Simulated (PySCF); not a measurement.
Gas-phase reaction: 3 InH + 2 C3H3 (propargyl) → 3 InCH3 + 3 C

Computed with PySCF and rigid-rotor harmonic-oscillator thermochemistry at 1 bar. † marks an energy on the PBE0/def2-TZVP geometry and frequencies. Open shells (unrestricted): C3H3 (propargyl) (multiplicity 2), C (multiplicity 3); the rest are closed-shell singlets. Spin-orbit splitting is ignored; it lowers the true energy and changes the entropy of C. B3LYP is the form with VWN-RPA correlation. In: scalar-relativistic def2 core potential, no spin-orbit coupling. InH, InCH3: computed as isolated molecules; such fragments, hydroxides, amides, oligomers or adducts are transient or little studied in the gas.

LDA/def2-TZVP† gives ΔH°(298 K) = 1600 kJ.

What do PBE/def2-TZVP†, BLYP/def2-TZVP†, B3LYP/def2-TZVP† give?

PBE/def2-TZVP†: 1445 kJ; BLYP/def2-TZVP†: 1399 kJ; B3LYP/def2-TZVP†: 1359 kJ. For scale, ΔH°(298 K) is 1600 kJ at this level, 1322 kJ at ωB97M-V/def2-TZVP†, and runs from 947 to 2104 kJ over the 18 levels computed.
